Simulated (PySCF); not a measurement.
C₄H₄OSi, SMILES C#C[SiH](O)C#C. Geometry: TPSSh-D3(BJ)/def2-SVP. This is a generated structure with no PubChem entry under its InChIKey; it may be hypothetical. Other conformers were not sampled.

Problem. Give the equilibrium geometry at TPSSh-D3(BJ)/def2-SVP (PySCF confirms it by a frequency run) as a Z-matrix, and its point group. (An estimate is asked for; the answer gives what the named calculation found.)

Solution. Several could match; the one computed here: point group Cs.
```
Si
O 1 1.6638
H 2 0.9678 1 116.52
H 1 1.4751 2 105.56 3 -180.00
C 1 1.8368 4 110.61 2 120.68
C 5 1.2205 4 149.68 1 178.67
H 6 1.0749 4 158.80 1 179.23
C 1 1.8368 4 110.61 2 -120.68
C 8 1.2205 4 149.68 1 -178.67
H 9 1.0749 4 158.80 1 -179.23
```
Charge 0, spin multiplicity 1.
